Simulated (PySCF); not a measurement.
Gas-phase reaction: AlO + Cl + 2 HCl ⇌ AlCl₃.H₂O

Energies from PySCF, thermal terms from the rigid-rotor harmonic-oscillator model, ideal gas at 1 bar. † marks an energy on the PBE0/def2-TZVP geometry and frequencies; other levels use their own. Open shells (unrestricted): AlO (multiplicity 2), Cl (multiplicity 2, electronic degeneracy 6); the rest are closed-shell singlets. Spin-orbit splitting is ignored; it lowers the true energy and changes the entropy of Cl. B3LYP is the form with VWN-RPA correlation. Adducts (AlCl₃.H₂O) have no counterpoise correction, and HF, PBE, BLYP, B3LYP and PBE0 lack dispersion. AlCl₃.H₂O: computed as isolated molecules; such fragments, hydroxides, amides, oligomers or adducts are transient or little studied in the gas. The harmonic model lacks anharmonicity and excited electronic states, which grow with temperature; levels with a mode under 35 cm⁻¹ are left out. Soft modes under 120 cm⁻¹ make the harmonic entropy rough for AlCl₃.H₂O.

ΔH° and ΔS° at 298 K: B3LYP/def2-TZVP† -888 kJ, -383 J/K; M06-2X/def2-TZVP† -979 kJ, -383 J/K; PBE/def2-SVP -945 kJ, -385 J/K; PBE/def2-TZVP† -897 kJ, -383 J/K; PBE0/def2-TZVP -944 kJ, -383 J/K.

**Question.** With the heat capacities included, give log10 K (1 bar) at 500, 800, 1400, 1600, 2000 K from B3LYP/def2-TZVP†, M06-2X/def2-TZVP†, PBE/def2-SVP, PBE/def2-TZVP†, PBE0/def2-TZVP.

**Answer.** 
```tsv
T (K)	B3LYP/def2-TZVP†	M06-2X/def2-TZVP†	PBE/def2-SVP	PBE/def2-TZVP†	PBE0/def2-TZVP
500	72.8	82.3	78.6	73.7	78.7
800	38.2	44.1	41.7	38.7	41.8
1400	13.6	17.0	15.6	13.9	15.7
1600	9.6	12.5	11.3	9.8	11.4
2000	3.9	6.3	5.3	4.2	5.4
```
